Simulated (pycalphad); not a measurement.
# Effect of Mg content in Cu-Mg

CALPHAD calculation (pycalphad, COST 507 light-alloy database (1999)), 1 atm. The data set is of 1999 and partly superseded. Amounts are mole fractions of atoms. Diffusion is slow at the low end, where real alloys seldom reach equilibrium.

```json
[
 {"alloy": "Cu-2.161Mg (wt.%)", "liquidus (°C)": "1013", "first solid": "fcc", "solidus (°C)": "768", "phases at 267 °C": "fcc 0.88, LAVES_C15 0.12"},
 {"alloy": "Cu-3.295Mg (wt.%)", "liquidus (°C)": "969", "first solid": "fcc", "solidus (°C)": "725", "phases at 267 °C": "fcc 0.80, LAVES_C15 0.20"},
 {"alloy": "Cu-4.474Mg (wt.%)", "liquidus (°C)": "921", "first solid": "fcc", "solidus (°C)": "725", "phases at 267 °C": "fcc 0.71, LAVES_C15 0.29"},
 {"alloy": "Cu-9.645Mg (wt.%)", "liquidus (°C)": "736", "first solid": "LAVES_C15", "solidus (°C)": "725", "phases at 267 °C": "LAVES_C15 0.64, fcc 0.36"},
 {"alloy": "Cu-15.69Mg (wt.%)", "liquidus (°C)": "[?]", "first solid": "LAVES_C15", "solidus (°C)": "[?]", "phases at 267 °C": "[?]"},
 {"alloy": "Cu-22.85Mg (wt.%)", "liquidus (°C)": "753", "first solid": "LAVES_C15", "solidus (°C)": "552", "phases at 267 °C": "LAVES_C15 0.70, CUMG2 0.30"}
]
```

**Question.** Fill in the missing entries.

**Answer.** 
- Cu-15.69Mg (wt.%), liquidus (°C): 800
- Cu-15.69Mg (wt.%), solidus (°C): 792
- Cu-15.69Mg (wt.%), phases at 267 °C: LAVES_C15 0.99, fcc 0.01

Database names, with the compositions (at.%) that they take in these runs: LAVES_C15: Cu 64-69 Mg 31-36; CUMG2: Mg 67 Cu 33.
